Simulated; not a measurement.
CNO, SMILES `N#C[O+]` (lower triplet) (charge 1, multiplicity 3). The linear singlet lies higher and needs more than one determinant, so no gap is given.

Cartesian coordinates (Å):
```xyz
3

N     -1.2583     0.0000     0.0000
C      0.0648     0.0000     0.0000
O      1.1935     0.0000     0.0000
```
Charge +1, spin multiplicity 3.

### Question
Give the natural occupations of the active orbitals, the CASSCF energy and the corrected energy for frozen-core fic-MRCISD+Q@CASSCF(12e,11o)/cc-pVTZ // B3LYP-D3(BJ)/def2-TZVP.

### Answer

```json
{
  "natural_occupations": "1.99, 1.98, 1.97, 1.94, 1.94, 1.00, 1.00, 0.06, 0.06, 0.03, 0.02",
  "CASSCF energy": "-166.9848 Ha",
  "corrected_energy": "-167.3250 Ha",
  "weight_of_the_reference": "0.933"
}
```
